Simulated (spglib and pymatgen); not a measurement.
# Cs2KPbF6 in Fm-3m

```cif
data_Cs8F24K4Pb4
_chemical_formula_sum 'K4 Cs8 Pb4 F24'
_space_group_name_H-M_alt 'Fm-3m'
_space_group_IT_number 225
_space_group_name_Hall '-F 4 2 3'
_cell_length_a 9.72704
_cell_length_b 9.72704
_cell_length_c 9.72704
_cell_angle_alpha 90.000
_cell_angle_beta 90.000
_cell_angle_gamma 90.000
loop_
_atom_site_label
_atom_site_type_symbol
_atom_site_symmetry_multiplicity
_atom_site_Wyckoff_symbol
_atom_site_fract_x
_atom_site_fract_y
_atom_site_fract_z
_atom_site_occupancy
K1 K 4 b 0.50000 0.50000 0.50000 1
Cs1 Cs 8 c 0.25000 0.25000 0.25000 1
Pb1 Pb 4 a 0.00000 0.00000 0.00000 1
F1 F 24 e 0.00000 0.00000 0.23350 1
```

Question: How many optical modes are there at Γ, of which symmetry, and which show in IR and Raman spectra?

Answer: Point group m-3m, 10 atoms in the primitive cell, 30 modes. Γ = A1g + Eg + T1g + 2T2g + 5T1u + T2u. Acoustic: T1u. IR active: 4T1u. Raman active: A1g + Eg + 2T2g. Silent: T1g + T2u. (Labels as in phonopy's character tables, standard setting.)

The structure is the DFT-relaxed one (GGA, GGA+U or r2SCAN) of Materials Project entry mp-989585. (spglib and pymatgen; tolerance 0.01 Å.)
